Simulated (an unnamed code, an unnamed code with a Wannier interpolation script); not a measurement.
# Settings in Wannier-interpolated G0W0: TeMoO (2H monolayer (Janus)), part 2 of 2

Wanted: errors and cost of interpolated bands of TeMoO (2H monolayer (Janus)) under coarser or faulty settings.

unnamed code; maximally localised Wannier functions, PBEsol, plane waves, PAW. Known limits of the many-body steps: not at the basis limit; no spin-orbit coupling.

So far. Step 3 (Wannier model on 12×12×1): Near the gap the model misses directly solved bands by 2.1 meV r.m.s. and by 11 meV at most in the window tested. This tests the starting bands, not the corrections carried with them.

## Step 5: G0W0: 12×12×1 mesh, 407 empty bands, screening to 80 eV

G0W0 replaces the xc potential by the self-energy, built once from these orbitals. Only a window of levels is corrected, while the sums run over the empty bands that the input names.

This step: G0W0 on PBEsol, plane waves, PAW.

Input file input.yaml:

```yaml
crystal:
  lattice:
    - [3.1503785292, 0.0, 0.0]
    - [-1.5751892646, 2.7283078378, 0.0]
    - [0.0, 0.0, 29.2]
  atoms:
    - { symbol: Mo, position: [0.3333333333, 0.6666666667, 0.5158333136] }
    - { symbol: O, position: [0.6666666667, 0.3333333333, 0.5513428105] }
    - { symbol: Te, position: [0.6666666667, 0.3333333333, 0.4486571895] }
  periodic: [true, true, false]
kpoints:
  mp_grid: { grid: [12, 12, 1] }
hamiltonian:
  xc: pbesol
scf:
  occupations: { method: fixed }
gw:
  n_empty_bands: 407
  ecut_chi: 80.0
  qp_bands: [v7, c4]
  screening: { model: contour_deformation }
```

Command:

```sh
$ dft run input.yaml --threads 8 --pin off --max-ram 18432MiB --backend cpu --events-out ev --progress --plain --runs-dir out
```

Numbers of over 12 decimals in the logs are rounded to 6 here.

What it wrote:

```text
[...]
Crystal: 3 atoms, lattice volume = 250.980 Å³
Basis set: ecut = 420 eV, 4837 PW (Γ)
Bands: 22, of which v1, the nominal top of the filled ones, is band 18 counted from 1 (17 counted from 0)
Symmetry: 6 space group operations
[...]
k-points: 19 of 144 (time reversal used)
[...]
0    19     -2.8082   -16.6239    -4.1603   -21.5410  0.6819    -2.0109    -2.0513  root
[...]
18    19     -4.4209   -15.4615    -4.0011   -20.1460  0.6741    -3.7054    -3.7376  root
    18    20     -3.4248   -15.1260    -3.7926   -19.6080  0.6862    -2.7164    -2.7353  root
    18    21     -2.0797   -16.8416    -5.1528   -22.7276  0.6368    -1.3440    -1.3465  root
    18    22     -1.6229   -14.7296    -5.2582   -20.6635  0.6776    -0.9052    -0.9471  root
[key lines of the parts left out:]
SCF converged after 10 iterations
Free energy (F): -12359.600800 eV
Fermi energy:    -4.669978 eV
```

It took 60 min on 8 threads of Arm Neoverse N1, shared host; peak memory 5.9 GiB.

The G0W0 gap on the mesh is 0.817 eV.

## Step 6: G0W0: 6×6×1 mesh, 407 empty bands, screening to 80 eV

input.yaml: that of step 5 with these lines changed.

```diff
@@ -11,3 +11,3 @@
 kpoints:
-  mp_grid: { grid: [12, 12, 1] }
+  mp_grid: { grid: [6, 6, 1] }
 hamiltonian:
```

What it wrote:

```text
[...]
Crystal: 3 atoms, lattice volume = 250.980 Å³
Basis set: ecut = 420 eV, 4837 PW (Γ)
Bands: 22, of which v1, the nominal top of the filled ones, is band 18 counted from 1 (17 counted from 0)
Symmetry: 6 space group operations
[...]
k-points: 7 of 36 (time reversal used)
[...]
0    19     -2.8085   -16.5841    -4.1885   -21.5408  0.6768    -2.0092    -2.0403  root
[...]
6    19     -4.4201   -15.4474    -4.0047   -20.1465  0.6756    -3.7005    -3.7256  root
     6    20     -3.4249   -15.1257    -3.7912   -19.6076  0.6923    -2.7170    -2.7342  root
     6    21     -2.0800   -16.8384    -5.1513   -22.7276  0.6510    -1.3204    -1.3422  root
     6    22     -1.6226   -14.7402    -5.2365   -20.6635  0.6797    -0.9074    -0.9358  root
[key lines of the parts left out:]
SCF converged after 10 iterations
Free energy (F): -12359.602313 eV
Fermi energy:    -4.670598 eV
```

Elapsed: 4.3 min, on 8 threads; peak memory 5.3 GiB.

The G0W0 gap on the mesh is 0.832 eV.

## Step 7: G0W0: 12×12×1 mesh, 189 empty bands, screening to 48 eV, plasmon pole

input.yaml, the sections that differ from step 6:

```yaml
kpoints:
  mp_grid: { grid: [12, 12, 1] }
gw:
  n_empty_bands: 189
  ecut_chi: 48
  qp_bands: [v7, c4]
  screening: { model: godby_needs }
# crystal, hamiltonian, scf: as in step 6
```

What it wrote:

```text
[...]
Crystal: 3 atoms, lattice volume = 250.980 Å³
Basis set: ecut = 420 eV, 4837 PW (Γ)
Bands: 22, of which v1, the nominal top of the filled ones, is band 18 counted from 1 (17 counted from 0)
Symmetry: 6 space group operations
[...]
k-points: 19 of 144 (time reversal used)
[...]
0    19     -2.8082   -16.6239    -3.7486   -21.5410  0.7713    -1.6295    -1.6397  root
[...]
18    19     -4.4209   -15.4615    -3.6146   -20.1460  0.7761    -3.3431    -3.3510  root
    18    20     -3.4248   -15.1260    -3.4392   -19.6080  0.7797    -2.3737    -2.3820  root
    18    21     -2.0797   -16.8416    -4.5936   -22.7276  0.7670    -0.7729    -0.7873  root
    18    22     -1.6229   -14.7296    -4.7366   -20.6635  0.7805    -0.4126    -0.4256  root
[key lines of the parts left out:]
SCF converged after 10 iterations
Free energy (F): -12359.600800 eV
Fermi energy:    -4.669978 eV
```

It took 9.5 min on 8 threads; peak memory 2.5 GiB; 71 min of CPU time.

The G0W0 gap on the mesh is 0.980 eV.

## Step 8: Interpolated results

Times are wall times on 8 threads of Arm Neoverse N1, shared host, good to a factor of about two.

| GW mesh | empty bands | cutoff (eV) | frequency | gap on mesh (eV) | gap over zone (eV) | direct gap (eV) | valence width (eV) | GW time |
| --- | --- | --- | --- | --- | --- | --- | --- | --- |
| 12×12×1 | 407 | 80 | contour deformation | 0.817 | 0.817 | 1.804 | 8.200 | 60 min |
| 6×6×1 | 407 | 80 | contour deformation | 0.832 | 0.830 | 1.764 | 8.199 | 4.3 min |
| 12×12×1 | 189 | 48 | plasmon pole | 0.980 | 0.981 | 1.920 | 8.438 | 9.5 min |

## Step 9: Summary of results

```
12×12×1 mesh, 407 empty bands, screening to 80 eV               : 0.82 eV
6×6×1 mesh, 407 empty bands, screening to 80 eV                 : 0.83 eV
12×12×1 mesh, 189 empty bands, screening to 48 eV, plasmon pole : 0.98 eV
```

In words: The largest change, +0.16 eV in the gap over the zone, comes with 12×12×1 mesh, 189 empty bands, screening to 48 eV, plasmon pole. The first run is a reference, not a converged one, and where a row moves several settings no single cause can be named. Rows on another GW mesh add that mesh's corrections to the bands of the one model. Coarser Wannier mesh (12×12×1): the miss near the gap goes from under 1 (the model on 24×24×1) to 2 meV and the total spread from 20.7 to 20.0 Å². With 6×6×1 mesh, 407 empty bands, screening to 80 eV the gap over the zone moves by +0.01 eV and that on the mesh by +0.01 eV. With 12×12×1 mesh, 189 empty bands, screening to 48 eV, plasmon pole the gap over the zone moves by +0.16 eV and that on the mesh by +0.16 eV. Gaps over the zone and on the mesh differ where an edge lies off the mesh, or where a GW run starts from another density: the starting gap over the zone is 0.249 eV, on the GW meshes it is 0.249 eV and 0.251 eV. The many-body steps are scalar-relativistic: spin-orbit coupling is not in them.

[Paths, hosts, dates, memory and timing lines, banners, echoed tables and standing remarks are left out of the program output.]

[Logs are printed without paths, hosts, clocks, repeated set-up lines and the standing remarks that a program may print on its own settings, such as how far it seeks lower states.]

[Runs of the session that timed out or met a known fault of the program may be left out.]

[Hosts, paths, dates, database ids (printed as entryN), source tags and the programs' standing remarks are cut or masked in the printed files.]
